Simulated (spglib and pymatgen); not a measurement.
Space group P-3 (No. 147); a = 9.8907 Å, b = 9.8907 Å, c = 7.9623 Å, α = 90.00°, β = 90.00°, γ = 120.00°

| atom | site | symmetry | x | y | z |
|---|---|---|---|---|---|
| K | 1a | -3.. | 0.0000 | 0.0000 | 0.0000 |
| K | 2d | 3.. | 0.6667 | 0.3333 | 0.1654 |
| Bi | 1b | -3.. | 0.0000 | 0.0000 | 0.5000 |
| As | 6g | 1 | 0.1570 | 0.4541 | 0.3690 |
| Se | 6g | 1 | 0.2760 | 0.0632 | 0.2863 |
| Se | 6g | 1 | 0.0944 | 0.6269 | 0.1996 |

In the conventional cell, repeated periodically, the K atom at (0.6667, 0.3333, 0.1654) of the first cell is replaced by Sc; no atom relaxes.

What space group results, and how do the sites split?

Trigonal, point group 3 (order 3, from 6), Pearson symbol hP22. (No energy is implied.) Sites in one of the equivalent settings:

Space group P3 (No. 143); a = 9.8907 Å, b = 9.8907 Å, c = 7.9623 Å, α = 90.00°, β = 90.00°, γ = 120.00°

```
atom  site  symmetry       x       y       z
----  ----  --------  ------  ------  ------
K       1a       3..  0.0000  0.0000  0.0000
K       1b       3..  0.3333  0.6667  0.8346
Sc      1c       3..  0.6667  0.3333  0.1654
Bi      1a       3..  0.0000  0.0000  0.5000
As      3d         1  0.1570  0.4541  0.3690
As      3d         1  0.4541  0.2970  0.6310
Se      3d         1  0.2760  0.0632  0.2863
Se      3d         1  0.2128  0.2760  0.7137
Se      3d         1  0.0944  0.6269  0.1996
Se      3d         1  0.4675  0.0944  0.8004
```

Coordinates from mp-865961 of the Materials Project (computed, not measured). (spglib and pymatgen; tolerance 0.01 Å.)
